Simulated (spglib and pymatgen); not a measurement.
# Er(BRh)4 structure problem

A powder of Er(BRh)$_{4}$ is tetragonal.

Simulated powder pattern, Cu Kα, λ = 1.54184 Å (kinematic, ideal powder, no thermal factors, no anomalous dispersion; the 18 strongest lines at most, above 1 %, up to 2θ = 90°):

```
2θ (°)  I/Imax (%)
------  ----------
23.58           24
29.25           39
33.59           13
33.82           24
35.75           72
39.66          100
40.07           72
41.65           13
45.13           31
48.24           10
54.53           17
64.16           22
64.45           18
70.60           17
71.16           27
72.73           13
81.74           14
84.41           15
```

Q: Assign Miller indices and find the cell.

A: Centring P, a = 5.3363 Å, b = 5.3363 Å, c = 7.4453 Å, α = 90.00°, β = 90.00°, γ = 90.00°. Lines: 23.58° (110), 29.25° (102), 33.59° (200), 33.82° (112), 35.75° (201), 39.66° (211), 40.07° (103), 41.65° (202), 45.13° (212), 48.24° (220), 54.53° (222), 64.16° (321), 64.45° (303), 70.60° (400), 71.16° (224), 72.73° (205), 81.74° (421), 84.41° (413). The structure behind the pattern has space group P4₂/nmc, origin choice 1 (No. 137); the lines alone need not fix it.

The structure is the DFT-relaxed one (GGA, GGA+U or r2SCAN) of Materials Project entry mp-8408. By spglib and pymatgen, symprec 0.01 Å.
